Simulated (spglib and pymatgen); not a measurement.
## Y$_{3}$Ho: a form to analyse

A powder of Y3Ho is hexagonal.

Simulated powder pattern, Cu Kα, λ = 1.54184 Å (kinematic, ideal powder, no thermal factors, no anomalous dispersion; the 18 strongest lines at most, above 1 %, up to 2θ = 90°):

```tsv
2θ (°)	I/Imax (%)
14.10	3.4
20.77	7.9
24.54	3.7
28.41	23
30.62	26
32.36	100
42.26	16
50.31	19
55.54	21
60.06	22
61.10	16
67.75	3.9
71.23	3.4
78.21	7.9
83.00	14
85.37	8.6
89.01	3.9
89.54	5.9
```

Task: Assign Miller indices and find the cell.

Result: Centring P, a = b = 7.254 Å, c = 5.839 Å, α = β = 90.00°, γ = 120.00°. Lines: 14.10° (1 0 -1 0), 20.77° (1 0 -1 1), 24.54° (1 1 -2 0), 28.41° (2 0 -2 0), 30.62° (0002), 32.36° (2 0 -2 1), 42.26° (2 0 -2 2), 50.31° (2 2 -4 0), 55.54° (2 0 -2 3), 60.06° (2 2 -4 2), 61.10° (4 0 -4 1), 67.75° (4 0 -4 2), 71.23° (2 0 -2 4), 78.21° (4 0 -4 3), 83.00° (4 2 -6 1), 85.37° (2 2 -4 4), 89.01° (4 2 -6 2), 89.54° (2 0 -2 5). The structure behind the pattern has space group P6₃/mmc (No. 194); the lines alone need not fix it.

The structure is the DFT-relaxed one (GGA, GGA+U or r2SCAN) of Materials Project entry mp-1187798. (spglib and pymatgen; tolerance 0.01 Å.)
